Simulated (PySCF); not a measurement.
SMILES c1ccsc1[SiH2]C[SeH] (GFN2-xTB optimised geometry):

```
16

Se     4.139    -0.168    -0.015
C      2.229    -0.624    -0.047
Si     1.151     0.946     0.007
C     -0.634     0.392     0.000
C     -1.185    -0.858     0.000
C     -2.595    -0.858     0.000
C     -3.110     0.399     0.000
S     -1.881     1.598     0.000
H      4.097     0.729    -1.149
H      2.056    -1.240    -0.928
H      2.085    -1.246     0.836
H      1.434     1.756    -1.186
H      1.455     1.707     1.222
H     -0.592    -1.756     0.000
H     -3.195    -1.750     0.000
H     -4.139     0.698     0.000
```

Calculation: PySCF with PBE0/def2-TZVP.

Question: What are the frontier orbital energies and the dipole moment?

Answer: HOMO-2 -7.42 eV, HOMO-1 -7.03 eV, HOMO -6.51 eV, LUMO -0.84 eV, LUMO+1 -0.19 eV; dipole moment 1.93 D.

On the same geometry PySCF with PBE/def2-TZVP gives HOMO-2 -6.37 eV, HOMO-1 -6.01 eV, HOMO -5.36 eV, LUMO -1.67 eV, LUMO+1 -1.06 eV; dipole moment 1.85 D.

Meta-Löwdin charges at PBE0/def2-TZVP: Se1 -0.02, C2 -0.53, Si3 0.63, C4 -0.38, C5 -0.14, C6 -0.15, C7 -0.26, S8 0.29, H9 0.06, H10 0.14, H11 0.14, H12 -0.10, H13 -0.09, H14 0.13, H15 0.14, H16 0.15.
